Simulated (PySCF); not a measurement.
Gas-phase reaction: Si₂H₅ + SiH₃ + 2 C₃H₈ → 3 ethylsilane

Energies from PySCF, thermal terms from the rigid-rotor harmonic-oscillator model, ideal gas at 1 bar. † marks an energy on the PBE0/def2-TZVP geometry and frequencies; other levels use their own. 6-31G* has spherical d functions here. Open shells (unrestricted): Si₂H₅ (multiplicity 2), SiH₃ (multiplicity 2); the rest are closed-shell singlets. B3LYP is the form with VWN-RPA correlation. Si₂H₅: computed as isolated molecules; such fragments, hydroxides, amides, oligomers or adducts are transient or little studied in the gas. The harmonic model lacks anharmonicity and excited electronic states, which grow with temperature; levels with a mode under 35 cm⁻¹ are left out. Internal rotation in Si₂H₅, C₃H₈, ethylsilane is treated as a harmonic vibration of one conformer, which makes the entropy rough.

ΔH° and ΔS° at 298 K: B3LYP/6-31G* -275 kJ, -151 J/K; B3LYP/def2-TZVP† -293 kJ, -152 J/K; HF/6-31G* -222 kJ, -152 J/K; M06-2X/def2-TZVP† -312 kJ, -152 J/K; PBE/def2-TZVP† -283 kJ, -152 J/K; PBE0/def2-QZVP† -291 kJ, -152 J/K.

Task: With the heat capacities included, give log10 K (1 bar) at 500, 600, 800, 1000, 2000 K from B3LYP/6-31G*, B3LYP/def2-TZVP†, HF/6-31G*, M06-2X/def2-TZVP†, PBE/def2-TZVP†, PBE0/def2-QZVP†.

Result: 
| T (K) | B3LYP/6-31G* | B3LYP/def2-TZVP† | HF/6-31G* | M06-2X/def2-TZVP† | PBE/def2-TZVP† | PBE0/def2-QZVP† |
|---|---|---|---|---|---|---|
| 500 | 20.8 | 22.7 | 15.3 | 24.7 | 21.7 | 22.5 |
| 600 | 16.1 | 17.6 | 11.4 | 19.3 | 16.8 | 17.5 |
| 800 | 10.2 | 11.3 | 6.7 | 12.6 | 10.7 | 11.2 |
| 1000 | 6.7 | 7.6 | 3.9 | 8.6 | 7.1 | 7.5 |
| 2000 | 0.0 | 0.4 | -1.5 | 0.9 | 0.2 | 0.4 |
